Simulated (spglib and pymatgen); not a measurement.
Simulated powder pattern, Cu Kα1, λ = 1.54056 Å (kinematic, ideal powder, no thermal factors, no anomalous dispersion; the 14 strongest lines at most, above 1 %, up to 2θ = 90°):

```csv
2θ (°),I/Imax (%)
25.27,25
26.28,100
27.14,65
28.26,86
28.57,77
29.34,27
30.64,64
30.68,75
33.07,22
38.41,30
40.00,37
50.76,19
51.39,18
51.96,18
```

Question: Pick the candidate that matches the pattern.
(A) Tl2Hg3Te4, C2/c (No. 15), a = 13.2267 Å, b = 7.4964 Å, c = 14.3107 Å, α = γ = 90.00°, β = 116.46°
(B) Cs8Tl8O, R-3, hexagonal axes (No. 148), a = b = 9.0817 Å, c = 31.9028 Å, α = β = 90.00°, γ = 120.00°
(C) Tl2TeBr6, P4/mnc (No. 128), a = b = 7.3810 Å, c = 11.1199 Å, α = β = γ = 90.00°
(D) Tl2Te3O7, P-1 (No. 2), a = 6.8590 Å, b = 7.4654 Å, c = 9.9958 Å, α = 92.36°, β = 108.93°, γ = 112.87°

Answer: D, Tl2Te3O7, P-1 (No. 2), a = 6.8590 Å, b = 7.4654 Å, c = 9.9958 Å, α = 92.36°, β = 108.93°, γ = 112.87°

Other candidates: Tl2Hg3Te4, DFT-relaxed, Materials Project mp-1190100; Tl2TeBr6, DFT-relaxed, Materials Project mp-31076; Cs8Tl8O, DFT-relaxed, Materials Project mp-561017.

Structure: Materials Project mp-558279, relaxed with DFT. Worked out with spglib and pymatgen to 0.01 Å.
